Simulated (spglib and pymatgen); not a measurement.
**CeGa6Pd: one structure**

Space group P4/mmm (No. 123); a = 4.341 Å, b = 4.341 Å, c = 7.834 Å, α = 90.00°, β = 90.00°, γ = 90.00°

```json
[
 {"atom": "Ce", "site": "1a", "symmetry": "4/mmm", "x": "0.0000", "y": "0.0000", "z": "0.0000"},
 {"atom": "Ga", "site": "2h", "symmetry": "4mm", "x": "0.5000", "y": "0.5000", "z": "0.1509"},
 {"atom": "Ga", "site": "4i", "symmetry": "2mm.", "x": "0.0000", "y": "0.5000", "z": "0.3274"},
 {"atom": "Pd", "site": "1b", "symmetry": "4/mmm", "x": "0.0000", "y": "0.0000", "z": "0.5000"}
]
```

### Question
List the spots of the zero-order Laue zone for the beam along [101].

### Answer
one of each Friedel pair, out to 0.87 1/Å (kinematic intensities, thin crystal, no double diffraction; above 0.5 % of the strongest):

```
hkl      g (1/Å)  d (Å)  I (%)
-------  -------  -----  -----
010        0.230  4.341    5.3
1 1 -1     0.350  2.858     23
1 -1 -1    0.350  2.858     23
020        0.461  2.170    100
1 2 -1     0.531  1.884    0.5
1 -2 -1    0.531  1.884    0.5
2 1 -2     0.575  1.739     12
2 -1 -2    0.575  1.739     12
030        0.691  1.447    1.0
1 3 -1     0.740  1.352    5.2
1 -3 -1    0.740  1.352    5.2
3 0 -3     0.790  1.266    2.0
3 1 -3     0.823  1.215     12
3 -1 -3    0.823  1.215     12
2 3 -2     0.869  1.151    5.0
2 -3 -2    0.869  1.151    5.0
```

Structure: Materials Project mp-580215, relaxed with DFT. Worked out with spglib and pymatgen to 0.01 Å.
